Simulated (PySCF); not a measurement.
Gas-phase reaction: C₂F₄ + 2 C₃H₆ (cyclic) → 4 CH₂CHF

Computed with PySCF (xtb for GFN2) and rigid-rotor harmonic-oscillator thermochemistry at 1 bar. † marks an energy on the PBE0/def2-TZVP geometry and frequencies; other levels use their own. CCSD(T) freezes the core. All species are closed-shell singlets. CCSD(T) isn't extrapolated to the basis-set limit.

```json
[
 {"level": "CCSD(T)/def2-SVP†", "ΔH°(298 K), kJ": "25"},
 {"level": "CCSD(T)/def2-TZVPP†", "ΔH°(298 K), kJ": "-2"},
 {"level": "GFN2-xTB", "ΔH°(298 K), kJ": "…"},
 {"level": "HF/def2-TZVP†", "ΔH°(298 K), kJ": "-45"},
 {"level": "PBE0/def2-SVP†", "ΔH°(298 K), kJ": "…"},
 {"level": "r2SCAN/def2-TZVP†", "ΔH°(298 K), kJ": "…"},
 {"level": "ωB97M-V/def2-TZVP†", "ΔH°(298 K), kJ": "16"}
]
```

Q: What belongs in the gaps?

A: 
- GFN2-xTB, ΔH°(298 K), kJ: 105
- PBE0/def2-SVP†, ΔH°(298 K), kJ: 84
- r2SCAN/def2-TZVP†, ΔH°(298 K), kJ: 24
